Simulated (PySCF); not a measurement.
Gas-phase reaction: 4 CH₂F → CH₃CF₃ + 4 H + C₂HF

Method: PySCF energies plus ideal-gas RRHO corrections (1 bar). † marks an energy on the PBE0/def2-TZVP geometry and frequencies; other levels use their own. 6-31G* has spherical d functions here. Open shells (unrestricted): CH₂F (multiplicity 2), H (multiplicity 2); the rest are closed-shell singlets. B3LYP is the form with VWN-RPA correlation. CH₂F: computed as isolated molecules; such fragments, hydroxides, amides, oligomers or adducts are transient or little studied in the gas. The harmonic model lacks anharmonicity and excited electronic states, which grow with temperature; levels with a mode under 35 cm⁻¹ are left out. Internal rotation in CH₃CF₃ is treated as a harmonic vibration of one conformer, which makes the entropy rough.

ΔH° and ΔS° at 298 K: B3LYP/6-31G* 368 kJ, 34 J/K; B3LYP/def2-TZVP† 411 kJ, 30 J/K; BLYP/def2-TZVP† 401 kJ, 30 J/K.

With the heat capacities included, give log10 K (1 bar) at 500, 800, 1400, 1600, 1800 K from B3LYP/6-31G*, B3LYP/def2-TZVP†, BLYP/def2-TZVP†.


```json
[
 {"T (K)": "500", "B3LYP/6-31G*": "-36.4", "B3LYP/def2-TZVP†": "-41.1", "BLYP/def2-TZVP†": "-40.0"},
 {"T (K)": "800", "B3LYP/6-31G*": "-21.2", "B3LYP/def2-TZVP†": "-24.3", "BLYP/def2-TZVP†": "-23.7"},
 {"T (K)": "1400", "B3LYP/6-31G*": "-9.8", "B3LYP/def2-TZVP†": "-11.8", "BLYP/def2-TZVP†": "-11.4"},
 {"T (K)": "1600", "B3LYP/6-31G*": "-7.9", "B3LYP/def2-TZVP†": "-9.6", "BLYP/def2-TZVP†": "-9.2"},
 {"T (K)": "1800", "B3LYP/6-31G*": "-6.3", "B3LYP/def2-TZVP†": "-7.9", "BLYP/def2-TZVP†": "-7.6"}
]
```
